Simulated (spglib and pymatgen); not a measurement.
A powder of Ba$_{3}$YRuPtO$_{9}$ is trigonal.

Simulated powder pattern, Fe Kα, λ = 1.93735 Å (kinematic, ideal powder, no thermal factors, no anomalous dispersion; the 18 strongest lines at most, above 1 %, up to 2θ = 90°):

```
2θ (°)  I/Imax (%)
------  ----------
7.42           5.7
22.89           18
31.32           17
37.28           60
37.93          100
43.91           17
49.98           13
54.23           33
58.70           13
59.39           10
64.41          4.5
68.08           22
68.50           19
72.04           11
72.66          9.7
81.07           18
84.42           12
87.67          4.6
```

### Question
Assign Miller indices and find the cell.

### Answer
Centring P, a = b = 5.9619 Å, c = 14.9752 Å, α = β = 90.00°, γ = 120.00°. Lines: 7.42° (0001), 22.89° (0 1 -1 1)+(1 0 -1 1), 31.32° (0 1 -1 3)+(1 0 -1 3), 37.28° (0 1 -1 4)+(1 0 -1 4), 37.93° (1 1 -2 0), 43.91° (1 0 -1 5)+(0 1 -1 5), 49.98° (2 0 -2 3)+(0 2 -2 3), 54.23° (2 0 -2 4)+(0 2 -2 4), 58.70° (0 1 -1 7)+(1 0 -1 7), 59.39° (0 2 -2 5)+(2 0 -2 5), 64.41° (1 2 -3 3)+(2 1 -3 3), 68.08° (1 2 -3 4)+(2 1 -3 4), 68.50° (3 0 -3 0), 72.04° (2 0 -2 7)+(0 2 -2 7), 72.66° (2 1 -3 5)+(1 2 -3 5), 81.07° (2 2 -4 0), 84.42° (1 2 -3 7)+(2 1 -3 7), 87.67° (0 2 -2 9)+(2 0 -2 9). The structure behind the pattern has space group P-3m1 (No. 164); the lines alone need not fix it.

Coordinates from mp-1228242 of the Materials Project (computed, not measured). By spglib and pymatgen, symprec 0.01 Å.
